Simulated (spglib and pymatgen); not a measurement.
Space group P4bm (No. 100); a = b = 8.9022 Å, c = 5.5963 Å, α = β = γ = 90.00°

```csv
atom,site,symmetry,x,y,z
Rb,4c,..m,0.3310,0.1690,0.0010
V,4c,..m,0.1340,0.3660,0.5261
V,2a,4..,0.0000,0.0000,0.5345
O,2a,4..,0.0000,0.0000,0.2453
O,8d,1,0.0844,0.1920,0.6358
O,2b,2.mm,0.0000,0.5000,0.6410
O,4c,..m,0.1306,0.3694,0.2320
```

Problem. Expand the sites to the full conventional cell.

Solution. 26 atoms, in fractional coordinates:

```tsv
atom	x	y	z
Rb	0.1690	0.6690	0.0010
Rb	0.3310	0.1690	0.0010
Rb	0.6690	0.8310	0.0010
Rb	0.8310	0.3310	0.0010
V	0.1340	0.3660	0.5261
V	0.3660	0.8660	0.5261
V	0.6340	0.1340	0.5261
V	0.8660	0.6340	0.5261
V	0.0000	0.0000	0.5345
V	0.5000	0.5000	0.5345
O	0.0000	0.0000	0.2453
O	0.5000	0.5000	0.2453
O	0.0844	0.1920	0.6358
O	0.1920	0.9156	0.6358
O	0.3080	0.4156	0.6358
O	0.4156	0.6920	0.6358
O	0.5844	0.3080	0.6358
O	0.6920	0.5844	0.6358
O	0.8080	0.0844	0.6358
O	0.9156	0.8080	0.6358
O	0.0000	0.5000	0.6410
O	0.5000	0.0000	0.6410
O	0.1306	0.3694	0.2320
O	0.3694	0.8694	0.2320
O	0.6306	0.1306	0.2320
O	0.8694	0.6306	0.2320
```

The structure is the DFT-relaxed one (GGA, GGA+U or r2SCAN) of Materials Project entry mp-510519. Worked out with spglib and pymatgen to 0.01 Å.
